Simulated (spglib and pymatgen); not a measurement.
Y4MgIr in F-43m

Space group F-43m (No. 216); a = 13.7840 Å, b = 13.7840 Å, c = 13.7840 Å, α = 90.00°, β = 90.00°, γ = 90.00°

```csv
atom,site,symmetry,x,y,z
Y,16e,.3m,0.4026,0.4026,0.4026
Y,24g,2.mm,0.2500,0.2500,0.5628
Y,24f,2.mm,0.0000,0.0000,0.1866
Mg,16e,.3m,0.1707,0.1707,0.1707
Ir,16e,.3m,0.6085,0.6085,0.6085
```

Question: Do the factor-group analysis of the Γ-point phonons.

Answer: Point group -43m, 24 atoms in the primitive cell, 72 modes. Γ = 5A1 + 5E + 7T1 + 12T2. Acoustic: T2. IR active: 11T2. Raman active: 5A1 + 5E + 11T2. Silent: 7T1. (Labels as in phonopy's character tables, standard setting.)

Coordinates from mp-1207822 of the Materials Project (computed, not measured). Analysis: spglib and pymatgen, 0.01 Å.
